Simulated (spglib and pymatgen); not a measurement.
**Rb$_{3}$ScV$_{2}$O$_{8}$ in P-3m1**

Space group P-3m1 (No. 164); a = 5.9290 Å, b = 5.9290 Å, c = 7.9076 Å, α = 90.00°, β = 90.00°, γ = 120.00°

| atom | site | symmetry | x | y | z |
|---|---|---|---|---|---|
| Rb | 2d | 3m. | 0.6667 | 0.3333 | 0.2960 |
| Rb | 1a | -3m. | 0.0000 | 0.0000 | 0.0000 |
| Sc | 1b | -3m. | 0.0000 | 0.0000 | 0.5000 |
| V | 2d | 3m. | 0.3333 | 0.6667 | 0.2694 |
| O | 2d | 3m. | 0.3333 | 0.6667 | 0.0564 |
| O | 6i | .m. | 0.1701 | 0.3403 | 0.3429 |

In the conventional cell, repeated periodically, the Rb atom at (0.0000, 0.0000, 0.0000) of the first cell is removed; no atom relaxes.

Problem. Give the symmetry of the changed crystal and its independent sites.

Solution. Trigonal, point group -3m (order 12, from 12), Pearson symbol hP13. Sites in one of the equivalent settings:

Space group P-3m1 (No. 164); a = 5.9290 Å, b = 5.9290 Å, c = 7.9076 Å, α = 90.00°, β = 90.00°, γ = 120.00°

| atom | site | symmetry | x | y | z |
|---|---|---|---|---|---|
| Rb | 2d | 3m. | 0.6667 | 0.3333 | 0.2960 |
| Sc | 1b | -3m. | 0.0000 | 0.0000 | 0.5000 |
| V | 2d | 3m. | 0.3333 | 0.6667 | 0.2694 |
| O | 2d | 3m. | 0.3333 | 0.6667 | 0.0564 |
| O | 6i | .m. | 0.1701 | 0.3403 | 0.3429 |

Coordinates from mp-1209347 of the Materials Project (computed, not measured). By spglib and pymatgen, symprec 0.01 Å.
